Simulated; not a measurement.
System: KCoF3, space group Pm-3m.

```
K Co F
1.0
     8.14200    0.00000    0.00000
     4.07100    4.07100    0.00000
     4.07100    0.00000    4.07100
K Co F
2 2 6
Cartesian
  0.0000 0.0000 0.0000
  4.0710 0.0000 0.0000
  10.1775 2.0355 2.0355
  6.1065 2.0355 2.0355
  8.1420 2.0355 2.0355
  4.0710 2.0355 2.0355
  2.0355 0.0000 2.0355
  6.1065 0.0000 2.0355
  2.0355 2.0355 0.0000
  6.1065 2.0355 0.0000
```

Computed with an electronic-structure code: PBEsol with U = 2.1 eV on Co d; plane-wave spin-polarised DFT, collinear, default PAW files, exchange couplings from one run's states. Run with cutoff 420 eV, 4×8×8 k-mesh, Fermi-Dirac occupations, smearing width 0.02 eV, search for lower states off, 5×10×10 mesh for the sums, bands up to c94, rigid moments, PAW set soft 2, starting moments 0 0 2.6 -2.6 0 0 0 0 0 0 μB. Functional: PBEsol with U = 2.1 eV on Co d. Couplings at rigid moments, which can miss size and sign. The cell is a database entry; whether it is the phase that this substance takes at low temperature was not checked, so the results belong to this structure alone. The program's own search for lower states was off in the run that this rests on.

In doubt: couplings from runs with rigid moments are approximate, which bears on exchange couplings and what follows from them.

**Question.** Give the J_ij at this level of theory.

Overlap falls with distance, and the strongest term is that of the nearest shell. The strongest coupling is negative, which favours opposed moments, and the two atoms that it joins are opposed in this run. The largest J_ij, -7.24 meV, joins Co and Co at 4.07 Å; values above a tenth of it reach out to 4.07 Å.

J_ij by shell of neighbours. Convention: E = -sum over ordered pairs i != j of J_ij e_i.e_j, unit vectors, each pair twice; J > 0 favours parallel moments.

| from | to | distance (Å) | count | J_ij (meV) |
| --- | --- | --- | --- | --- |
| Co3 | Co | 4.07 | 6 | -7.24 |
| Co3 | Co | 5.76 | 6 | -0.0391 |
| Co3 | Co | 5.76 | 6 | -0.0375 |
| Co3 | Co | 7.05 | 8 | -3.7e-4 |
| Co3 | Co | 8.14 | 6 | 0.0791 |
| Co3 | Co | 9.10 | 24 | -1.5e-4 |
| Co3 | Co | 9.97 | 24 | -5.0e-6 |

Wall times in the study that this comes from, which may hold more runs than are used here (KCoF3), all on 8 threads of Arm Neoverse V1, shared host:

| run | level | atoms | k-mesh | cutoff | runs | wall time |
| --- | --- | --- | --- | --- | --- | --- |
| SCF | PBEsol+U, spin-polarised | 5 | 8×8×8 | 420 eV | 2 | 9.4 to 36 s each |
| SCF | PBEsol+U, spin-polarised | 10 | 4×8×8 | 420 eV | 1 | 8.6 s |
| SCF | PBEsol+U, spin-polarised | 10 | 8×8×4 | 420 eV | 1 | 16 s |
| SCF | PBEsol+U, spin-polarised | 10 | 8×4×8 | 420 eV | 1 | 23 s |
| SCF, exchange couplings and bands, from a saved state | PBEsol+U, spin-polarised | 10 | 4×8×8 | 420 eV | 9 | 43 s to 31 min each |
| SCF, exchange couplings and bands, from a saved state | PBEsol, spin-polarised | 10 | 4×8×8 | 420 eV | 1 | 1.8 min |
| SCF, exchange couplings and bands, from a saved state (altered settings) | PBEsol+U, spin-polarised | 10 | 4×8×8 | 420 eV | 3 | 27 s to 2.3 min each |
| SCF, exchange couplings and bands, from a saved state | PBEsol+U, spin-polarised | 10 | 8×4×8 | 420 eV | 1 | 3.1 min |
| SCF (altered settings) | PBEsol, spin-polarised | 5 | 8×8×8 | 420 eV | 1 | 0.74 s |
| SCF, exchange couplings and bands, from a saved state | LDA+U, spin-polarised | 10 | 4×8×8 | 420 eV | 1 | 1.9 min |
| SCF, exchange couplings and bands, from a saved state | r2SCAN+U, spin-polarised | 10 | 4×8×8 | 500 eV | 1 | 3.3 min |
| SCF, exchange couplings and bands, from a saved state (altered settings) | PBEsol+U, spin-polarised | 10 | 4×8×8 | 200 eV | 1 | 46 s |

Each time is that of one step. Some steps read the files of earlier runs, which need not all be listed here.

[Logs and program files are shortened in this print: banners, set-up blocks, solver, clock and traceback lines can be left out without a mark of their own.]

[Logs are printed without paths, hosts, clocks, repeated set-up lines and the standing remarks that a program may print on its own settings, such as how far it seeks lower states.]

[Hosts, paths, dates, database ids (printed as entryN), source tags and the programs' standing remarks are cut or masked in the printed files.]

[Where a cell is said to come from a database of computed structures, the database is the Materials Project.]
